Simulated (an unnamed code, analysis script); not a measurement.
## SrCo2As2: how near to magnetism: starting state

unnamed code; unnamed-code DFT, two collinear spin channels, from typed moments; PBE, PAW default.

A collinear run comes first: it shows whether moments survive, and how large they are.

Input file input.yaml:

```yaml
crystal:
  lattice:
    - [-1.9907572976, 1.9907572976, 5.7243631815]
    - [1.9907572976, -1.9907572976, 5.7243631815]
    - [1.9907572976, 1.9907572976, -5.7243631815]
  atoms:
    - { symbol: Sr, position: [0.0, 0.0, 0.0] }
    - { symbol: Co, position: [0.75, 0.25, 0.5], spin: 2.0 }
    - { symbol: Co, position: [0.25, 0.75, 0.5], spin: 2.0 }
    - { symbol: As, position: [0.35135471, 0.35135471, 0.0] }
    - { symbol: As, position: [0.64864529, 0.64864529, 0.0] }
magnetization:
  spin_polarized: true
kpoints:
  mp_grid: { grid: [12, 12, 12] }
hamiltonian:
  xc: pbe
scf:
  occupations: { method: fermi_dirac, width: 0.05 }
  max_iter: 120
  convergence: { dr2_threshold: 1.0e-08 }
output:
  write_density: true
  write_potential: true
  elf: true
  volumetric_format: npy
```

Started as:

```sh
dft run input.yaml --threads 1 --pin off --max-ram 2560MiB --backend cpu --events-out ev --progress --plain --runs-dir out
```

Q: Predict the spin moment in the atom's sphere.

The site moments add up to 1.12 μB, as the cell's moment does. Symmetry leaves 3 kinds of site among the 5 atoms, and equivalent atoms carry values of equal size.

Valence density in the ac plane of the conventional cell at fractional y = 0.000, with atoms of Sr and Co and As within 0.2 Å of it. It is the smooth field of the valence electrons, not physical close to the nuclei.

ELF in the ac plane of the conventional cell at fractional y = 0.000, with atoms of Sr and Co and As within 0.2 Å of it.

Spin moment in the atom's sphere by atom:

| atom | spin moment in the atom's sphere (μB) |
| --- | --- |
| Sr1 | 0.011 |
| Co2 | 0.552 |
| Co3 | 0.552 |
| As4 | 0.001 |
| As5 | 0.001 |

Tables count atoms from 1; parts of the log count from 0.

Spin density in the ac plane of the conventional cell at fractional y = 0.000, with atoms of Sr and Co and As within 0.2 Å of it.

Ten even steps from '0' (0.0 e/Å³) to '9' (1.4 e/Å³), each cell a mean:
```
00000000000000
00000000000000
00000000000000
00000000000000
00000000000000
00000169300000
00000035100000
00000000000000
00000000000000
00000000000000
00000000000000
00000000000000
00000000000000
00000000000000
00000000000000
00000000000000
00000000000000
00000169300000
00000035100000
00000000000000
00000000000000
00000000000000
00000000000000
00000000000000
```
Columns run along a (4.0 Å), rows up along c (11.4 Å), edges of the conventional cell, whose origin can differ from the input's. Atoms in or near the plane, at fractional coordinates: Sr at (0.00, 0.00), Co at (0.50, 0.75), Co at (0.50, 0.25), As at (0.00, 0.35), As at (0.00, 0.65).

Values in e/Å³, 24 rows by 14 columns, each cell a mean:
```
 2  2  2  1  0  0  0  0  0  0  0  1  2  2
 1  1  1  0  0  0  0  0  0  0  0  0  1  1
 0  0  0  0  0  0  0  0  0  0  0  0  0  0
 0  0  0  0  0  0  0  0  0  0  0  0  0  0
 0  0  0  0  0  1  3  4  2  1  0  0  0  0
 0  0  0  0  1  6 25 37 16  3  1  0  0  0
 1  1  1  1  1  4 15 22 10  2  1  0  1  1
14  7  2  1  1  1  1  2  1  1  1  1  3 10
25 12  3  1  0  0  0  0  0  0  0  1  5 18
 5  3  1  0  0  0  0  0  0  0  0  1  1  4
 0  0  0  0  0  0  0  0  0  0  0  0  0  0
 0  0  0  0  0  0  0  0  0  0  0  0  0  0
 0  0  0  0  0  0  0  0  0  0  0  0  0  0
 1  1  0  0  0  0  0  0  0  0  0  0  0  1
11  6  2  0  0  0  0  0  0  0  0  1  3  8
27 13  3  1  0  0  0  0  0  0  0  1  6 19
 7  3  1  1  1  1  3  4  2  1  1  1  2  5
 0  0  0  0  1  7 25 37 16  3  1  0  0  0
 0  0  0  0  1  4 15 22 10  2  0  0  0  0
 0  0  0  0  0  1  1  2  1  0  0  0  0  0
 0  0  0  0  0  0  0  0  0  0  0  0  0  0
 0  0  0  0  0  0  0  0  0  0  0  0  0  0
 2  2  1  0  0  0  0  0  0  0  0  1  1  2
 2  3  2  1  0  0  0  0  0  0  0  1  2  2
```
Columns run along a (4.0 Å), rows up along c (11.4 Å), edges of the conventional cell, whose origin can differ from the input's. Atoms in or near the plane, at fractional coordinates: Sr at (0.00, 0.00), Co at (0.50, 0.75), Co at (0.50, 0.25), As at (0.00, 0.35), As at (0.00, 0.65).

Ten even steps from '0' (0.04) to '9' (0.92), each cell a mean:
```
47872000004886
87620011001478
21101122210012
00011111111100
11111234311111
33312599731233
55532478632455
23553222224642
22565322246642
56676422356765
76654211124666
33321000001233
55432100012345
77765311235677
34676422356654
22565321236641
34553234323553
55422599732355
33211478631223
11111122211111
00011222211000
43200122110134
88841000002688
26882000005884
```
Columns run along a (4.0 Å), rows up along c (11.4 Å), edges of the conventional cell, whose origin can differ from the input's. Atoms in or near the plane, at fractional coordinates: Sr at (0.00, 0.00), Co at (0.50, 0.75), Co at (0.50, 0.25), As at (0.00, 0.35), As at (0.00, 0.65).

Wall times in the study that this comes from, which may hold more runs than are used here (unnamed code, SrCo2As2, 5 atoms, cutoff 420 eV), on shared hosts:

| run | level | k-mesh | hardware | runs | wall time |
| --- | --- | --- | --- | --- | --- |
| SCF | PBE, spin-polarised | 12×12×12 | 1 thread of Arm Neoverse V1 | 1 | 2.6 min |
| SCF, from a saved state | PBE, spin-polarised | 14×14×14 | 2 threads of Arm Neoverse V1 | 1 | 62 s |
| SCF | PBE | 14×14×14 | 1 thread of Arm Neoverse V1 | 2 | 55 to 60 s each |
| SCF | PBE, spin-polarised | 14×14×14 | 1 thread of Arm Neoverse V1 | 13 | 2.8 to 3.2 min each |

Each time is that of one step. Some steps read the files of earlier runs, which need not all be listed here.

[Logs and program files are shortened in this print: banners, set-up blocks, solver, clock and traceback lines can be left out without a mark of their own.]

[Logs are printed without paths, hosts, clocks, repeated set-up lines and the standing remarks that a program may print on its own settings, such as how far it seeks lower states.]

[Hosts, paths, dates, database ids (printed as entryN), source tags and the programs' standing remarks are cut or masked in the printed files.]
